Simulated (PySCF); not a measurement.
Gas-phase reaction: 2 GaHCl2 → 2 GaCl + 2 H + Cl2

Energies from PySCF, thermal terms from the rigid-rotor harmonic-oscillator model, ideal gas at 1 bar. † marks an energy on the PBE0/def2-TZVP geometry and frequencies; other levels use their own. MP2 freezes the core. 6-31G* has spherical d functions here. Open shells (unrestricted): H (multiplicity 2); the rest are closed-shell singlets. B3LYP is the form with VWN-RPA correlation. Ga: all electrons, no relativistic terms. GaHCl2: computed as isolated molecules; such fragments, hydroxides, amides, oligomers or adducts are transient or little studied in the gas. MP2 isn't extrapolated to the basis-set limit.

B3LYP/6-31G* gives ΔH°(298 K) = 770 kJ.

**Question.** What do MP2/def2-SVP†, BLYP/def2-TZVP†, HF/6-31G* give?

**Answer.** MP2/def2-SVP†: 882 kJ; BLYP/def2-TZVP†: 728 kJ; HF/6-31G*: 754 kJ. For scale, ΔH°(298 K) is 770 kJ at this level, 821 kJ at ωB97M-V/def2-TZVP†, and runs from 728 to 882 kJ over the 20 levels computed († marks an energy on the PBE0/def2-TZVP geometry).
